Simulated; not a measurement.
Input (PBE/6-31G* with LANL2DZ past Ar): The .json file joins the Basis Set Exchange's 6-31G* for atoms up to Ar and LANL2DZ past it.

Input for the program:
```yaml
crystal:
  periodic: [false, false, false]
  atoms:
    - {symbol: Ge, position_ang: [-1.07624000, -0.33385800, 0.28248900]}
    - {symbol: F, position_ang: [-1.65312100, 1.36401400, -0.11715100]}
    - {symbol: Br, position_ang: [1.44717200, -0.01985300, -0.19308500]}
    - {symbol: H, position_ang: [-1.33324400, -0.89779400, -1.22730500]}
basis:
  gaussian:
    orbitals: 6-31Gs+LANL2DZ.json
hamiltonian:
  xc: {name: PBE}
total_charge: -1
relax: {f_tol: 0.003, max_steps: 120}
```

From the output:

```
reference -3194.45584335 eV, -117.3940869632 hartree; 11, 11 occupied and 22, 22 virtual orbitals, 452 factors
relax step   4: F+E_penalty+E_count = -3194.45581521 eV  Δ(F+E_penalty+E_count) = -1.620e-3 eV  max|allowed force component| = 9.711e-2 eV/Å  Δτ_max = 0.0082 Å  (27 SCF iters, accepted)
these checks for a lower state are left out or cut short: starts, cluster_reference, orbital_swaps, neighbouring_geometries, increment
integrals: 0.01 GiB planned
452 factors; integrals over basis functions are off by at most 2.8e-4 eV
mean field: 0.06 GiB planned
mean field -3194.45620573 eV, -117.3941002802 hartree, gradient 7.7e-6 eV, S^2 0.000000; 0 other end points of the search recorded, 0 dependent functions left out
the calculation of the forces begins
reference -3194.45623388 eV, -117.3941013149 hartree; 11, 11 occupied and 22, 22 virtual orbitals, 452 factors
relax step   5: F+E_penalty+E_count = -3194.45620573 eV  Δ(F+E_penalty+E_count) = -3.905e-4 eV  max|allowed force component| = 5.590e-3 eV/Å  Δτ_max = 0.0048 Å  (27 SCF iters, accepted)
these checks for a lower state are left out or cut short: starts, cluster_reference, orbital_swaps, neighbouring_geometries, increment
integrals: 0.01 GiB planned
452 factors; integrals over basis functions are off by at most 2.8e-4 eV
mean field: 0.06 GiB planned
mean field -3194.45621151 eV, -117.3941004929 hartree, gradient 2.7e-5 eV, S^2 0.000000; 0 other end points of the search recorded, 0 dependent functions left out
the calculation of the forces begins
reference -3194.45623967 eV, -117.3941015275 hartree; 11, 11 occupied and 22, 22 virtual orbitals, 452 factors
relax step   6: F+E_penalty+E_count = -3194.45621151 eV  Δ(F+E_penalty+E_count) = -5.788e-6 eV  max|allowed force component| = 2.083e-3 eV/Å  Δτ_max = 0.0012 Å  (17 SCF iters, accepted)
integrals: 0.01 GiB planned
452 factors; integrals over basis functions are off by at most 2.8e-4 eV
mean field: 0.06 GiB planned
mean field -3194.45621151 eV, -117.3941004929 hartree, gradient 2.7e-5 eV, S^2 0.000000; 1 other end points of the search recorded, 0 dependent functions left out
the calculation of the forces begins
reference -3194.45623967 eV, -117.3941015275 hartree; 11, 11 occupied and 22, 22 virtual orbitals, 452 factors
Total energy: -3194.45623967 eV, -117.3941015275 hartree
Atom 0 at    -1.115043    -0.298387     0.285278 Å, force     0.002083     0.000062     0.001502 eV/Å
Atom 1 at    -1.697627     1.377790    -0.094849 Å, force    -0.000110     0.000458    -0.000301 eV/Å
Atom 2 at     1.550929    -0.033193    -0.191058 Å, force    -0.000464     0.000274     0.000730 eV/Å
Atom 3 at    -1.353692    -0.933700    -1.254424 Å, force    -0.001509    -0.000793    -0.001930 eV/Å
Dipole moment:    -0.108882    -0.175951     0.178136 e Å
```

The dipole moment of an ion depends on the origin.

The geometry given is a B3LYP-D3(BJ)/def2-TZVP minimum.
